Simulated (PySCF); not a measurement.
C4H11O2Sn (SMILES CCC[CH2][Sn+]([OH])[OH]), charge +1, singlet, at the geometry of the source list (all electrons, no relativity). Base run: PySCF with PBE/STO-3G.

Input for PySCF:
```python
from pyscf import gto, scf, dft

mol = gto.M(
    atom='''
Sn   -0.80250000    0.53970000    2.46330000
C    -0.38160000   -0.62750000    0.29900000
C     0.80960000   -0.06400000   -0.33900000
C     0.94310000   -0.83300000   -1.70170000
C     0.01920000   -0.31730000   -2.78640000
H    -0.30200000   -1.65410000    0.65600000
H    -1.33500000   -0.39060000   -0.17080000
H     0.71340000    0.99970000   -0.56280000
H     1.71760000   -0.24630000    0.23880000
H     1.98000000   -0.68090000   -2.00820000
H     0.79670000   -1.90270000   -1.54650000
H     0.12930000    0.75570000   -2.91980000
H    -1.02530000   -0.54360000   -2.59150000
H     0.28520000   -0.79840000   -3.72580000
O    -1.47020000    2.37980000    2.25180000
H    -1.57660000    2.94000000    3.02960000
O    -0.40020000    0.58030000    4.42450000
H    -0.10070000   -0.13680000    4.98950000
''',
    basis='sto-3g',
    charge=1,
    verbose=3,
)

mf = dft.RKS(mol)
mf.xc = 'pbe'
mf.kernel()
mf.analyze()
```

Variants of this job, named by their change:

```tsv
change	basis functions	E (Eh)	HOMO (eV)	HOMO-LUMO gap (eV)	outcome
base	68	-6269.66219	-8.49	2.99	converged
basis = x2c-SVPall; relativity = spin-free X2C; nucleus = Gaussian (with nucmod='G')	175	-6484.20790	-11.46	2.88	converged
basis = jorge-DZP-DKH; relativity = spin-free X2C	193	-6480.14502	-11.41	2.55	converged
basis = ANO-RCC-VDZP; relativity = none	-	-	-	-	cut at the time limit
basis = ANO-RCC-VDZP; relativity = spin-free X2C	-	-	-	-	cut at the time limit
basis = ANO-RCC-VDZP; relativity = spin-free X2C; nucleus = Gaussian (with nucmod='G')	-	-	-	-	cut at the time limit
basis = x2c-SVPall; relativity = none	175	-6199.88711	-11.21	2.87	converged
basis = x2c-SVPall; relativity = spin-free X2C	175	-6484.33364	-11.46	2.88	converged
```

Absolute energies of different levels of theory aren't comparable as measures of quality.

Basis sets contracted for a relativistic Hamiltonian are a mismatch without it, so the rows without relativity aren't non-relativistic limits. No row has spin-orbit coupling; sets with core potentials leave out the core electrons.
